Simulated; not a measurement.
DFT, PBE, plane waves, the program's default PAW files: LiBeBO3 (from the phase in space group 2, mp-1020026) (Li2Be2B2O6), 12 atoms. Basis and mesh were picked for this test and aren't claimed converged.

```yaml
cell: 4.64, 4.71, 6.01 Å; 68, 72.6, 61.2°
task: single point
k mesh: 6×6×4
hamiltonian.xc: pbe
kind_of_files: paw
scf.occupations.method: fermi_dirac
scf.occupations.width: 0.05 eV
output.forces: true
binding of workers (--pin): off
k-point pools (--kpoint-pools): 1
memory maximum (--max-ram): 8GiB
accuracy: medium (default)
basis.precision: auto (default)
basis.xc_grid: 2 (default)
scf.mixing.algorithm: auto (default)
scf.mixing.preconditioner: auto (default)
scf.convergence.dr2_threshold: 1.05365e-07 (default)
scf.lower_state_search: light (default)
k-points after symmetry: 76
bands_at_the_start: 38
electrons: 52
plane waves at Γ: 2043
cutoff (eV): 420
FFT grid: 32×32×45
symmetry_operations: 2
```

One run each.

All on 4 threads. Base settings, kept where nothing else is said: scf.eigensolver.kind = auto (default), scf.eigensolver.mixed_precision = false (default), scf.eigensolver.cushion = auto (default), scf.eigensolver.full_accuracy = false (default), scf.algorithm = auto (default) (scf.eigensolver.max_subspace_factor, scf.eigensolver.real_solve not set). The settings tried:
- scf.eigensolver.kind = davidson, scf.eigensolver.cushion = true
- scf.algorithm = direct_min
- scf.eigensolver.kind = davidson, scf.eigensolver.max_subspace_factor = 2
- the base settings
- scf.eigensolver.kind = davidson, scf.eigensolver.mixed_precision = true
- scf.eigensolver.mixed_precision = true
- scf.eigensolver.kind = davidson, scf.eigensolver.max_subspace_factor = 6
- scf.eigensolver.full_accuracy = true
- scf.eigensolver.real_solve = false
- scf.algorithm = density_mixing
- scf.eigensolver.kind = davidson

Task: Name the extremes by applications of H to a band: fewest, most, and any that don't converge.

Result: Fewest applications of H to a band, with those close behind: scf.eigensolver.real_solve = false (41050); the base settings (41507); scf.algorithm = density_mixing (41507). Most among those that reach the base run's result: scf.algorithm = direct_min (87651); scf.eigensolver.full_accuracy = true (86282). All converged.

```csv
setting,applications of H to a band,"SCF iterations (all cycles of the run, searches included)",end
scf.eigensolver.real_solve = false,41050,6,converged
the base settings,41507,6,converged
scf.algorithm = density_mixing,41507,6,converged
"scf.eigensolver.kind = davidson, scf.eigensolver.max_subspace_factor = 6",53919,6,converged
scf.eigensolver.kind = davidson,57012,6,converged
"scf.eigensolver.kind = davidson, scf.eigensolver.mixed_precision = true",59268,6,converged
scf.eigensolver.mixed_precision = true,59268,6,converged
"scf.eigensolver.kind = davidson, scf.eigensolver.cushion = true",63563,6,converged
"scf.eigensolver.kind = davidson, scf.eigensolver.max_subspace_factor = 2",68075,7,converged
scf.eigensolver.full_accuracy = true,86282,6,converged
scf.algorithm = direct_min,87651,4,converged
```

An iteration's cost differs between solvers, so these counts don't give the time.

Keys are those of the program.
